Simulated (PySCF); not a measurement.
## Computed properties of C3H12AlN, SMILES [CH3][Al]([CH3])([CH3])<-[NH3]

Al(Me)3(NH3) (C3H12AlN), SMILES [CH3][Al]([CH3])([CH3])<-[NH3] (connectivity only; charge and spin as stated), neutral, multiplicity 1. Geometry optimised at B3LYP-D3(BJ)/def2-SVP. The isomer is the one that the SMILES or the coordinates give; other isomers of the formula were not compared. The values are those of a single conformer. All values are computed for the isolated molecule unless a solvent is named; none is compared with measurement here.

**Structure.** The optimised structure has C3v symmetry. All 45 harmonic modes at B3LYP-D3(BJ)/def2-SVP (PySCF) are real, so it is a minimum.

**Vibrations.** The strongest infrared lines (harmonic, unscaled, degenerate partners summed) lie at 753 cm⁻¹ (409 km/mol, H 51 %, Al 28 %, C 18 %), 714 cm⁻¹ (159 km/mol, H 62 %, C 23 %, Al 15 %), 1208 cm⁻¹ (158 km/mol, H 82 %, N 14 %). The softest mode is at 91 cm⁻¹ and the zero-point energy is 90.3 kcal/mol.

**Electronic structure.** CAM-B3LYP/def2-TZVP (PySCF) places the frontier levels at -8.17 and 0.60 eV, a gap of 8.77 eV, and gives a dipole moment of 4.96 D and a mean polarisability of 74.3 bohr³.

**Excitations.** TDA-ωB97X/def2-SVPD (PySCF) has S1 at 6.59 eV (188 nm, f = 0.098, bright); the most intense of the 10 singlets computed lies at 7.49 eV (f = 0.14). Strengths of degenerate partners are summed. T1 (TDA) is at 6.46 eV, 0.13 eV under S1. No vertical singlet excitation falls in the visible range (under 3.1 eV).

**NMR.** GIAO shifts at PBE0/pcSseg-1 (PySCF) (non-relativistic, atoms alike by connectivity averaged): ¹³C at -9.4 ppm against TMS; ¹H from -0.6 to 1.9 ppm against TMS.
